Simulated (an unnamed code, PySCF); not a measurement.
Molecule: AlF, charge 0, multiplicity 1. 
Coordinates optimised at B3LYP-D3(BJ)/def2-TZVP (unnamed code):
```xyz
2

Al     0.0000     0.0000    -0.6838
F      0.0000     0.0000     0.9878
```
Charge 0, spin multiplicity 1.

Property: vertical ionisation energy (to the doublet state of charge +1; each state is the SCF solution reached for its spin), in eV. Cores are frozen in the correlated levels unless marked. UHF or UKS for open shells. Spin-orbit coupling is left out. No relativistic terms. CBS(X,Y): correlation extrapolated as X^-3; Hartree-Fock from the larger set.

```
level                                         program  vertical ionisation energy (eV)
--------------------------------------------  -------  -------------------------------
SVWN5/def2-TZVPD                              unnamed                             9.81
PBE/def2-TZVPD                                unnamed                             9.63
r2SCAN/def2-TZVPD                             unnamed                             9.45
B3LYP/def2-TZVPD                              unnamed                             9.80
PBE0/def2-TZVPD                               unnamed                             9.64
BHLYP/def2-TZVPD                              unnamed                             9.68
wB97M-V/def2-TZVPD                            unnamed                             9.80
wB97X-V/def2-TZVPD                            unnamed                             9.70
CCSD/aug-cc-pV(D+d)Z                          unnamed                             9.65
CCSD/def2-SVPD                                unnamed                             9.61
CCSD/aug-cc-pV(T+d)Z                          unnamed                             9.68
CCSD/def2-TZVPPD                              unnamed                             9.67
CCSD/def2-QZVPPD                              unnamed                             9.68
CCSD/CBS(aug-cc-pV(T+d)Z,aug-cc-pV(Q+d)Z)     unnamed                             9.70
CCSD/CBS(def2-TZVPPD,def2-QZVPPD)             unnamed                             9.70
CCSD(T)/aug-cc-pV(D+d)Z                       unnamed                             9.66
CCSD(T)/def2-SVPD                             unnamed                             9.61
CCSD(T)/def2-TZVPPD                           unnamed                             9.67
CCSD(T)/aug-cc-pV(Q+d)Z                       unnamed                             9.70
CCSD(T)/CBS(def2-TZVPPD,def2-QZVPPD)          unnamed                             9.72
CCSD(T)/CBS(aug-cc-pV(T+d)Z,aug-cc-pV(Q+d)Z)  unnamed                             9.71
```

For comparison, minus the highest occupied orbital energy (PySCF): 7.26 eV at PW6B95/def2-TZVPD, 7.59 eV at MN15/def2-TZVPD, 8.12 eV at M06-2X/def2-TZVPD.
